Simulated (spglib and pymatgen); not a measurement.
## Eu(ZnAs)$_{2}$ in P-3m1

Space group P-3m1 (No. 164); a = 4.207 Å, b = 4.207 Å, c = 7.088 Å, α = 90.00°, β = 90.00°, γ = 120.00°

```json
[
 {"atom": "Eu", "site": "1a", "symmetry": "-3m.", "x": "0.0000", "y": "0.0000", "z": "0.0000"},
 {"atom": "Zn", "site": "2d", "symmetry": "3m.", "x": "0.6667", "y": "0.3333", "z": "0.3675"},
 {"atom": "As", "site": "2d", "symmetry": "3m.", "x": "0.3333", "y": "0.6667", "z": "0.2670"}
]
```

Question: How many optical modes are there at Γ, of which symmetry, and which show in IR and Raman spectra?

Answer: Point group -3m, 5 atoms in the primitive cell, 15 modes. Γ = 2A1g + 2Eg + 3A2u + 3Eu. Acoustic: A2u + Eu. IR active: 2A2u + 2Eu. Raman active: 2A1g + 2Eg. Silent: none. (Labels as in phonopy's character tables, standard setting.)

The structure is the DFT-relaxed one (GGA, GGA+U or r2SCAN) of Materials Project entry mp-1017559. (spglib and pymatgen; tolerance 0.01 Å.)
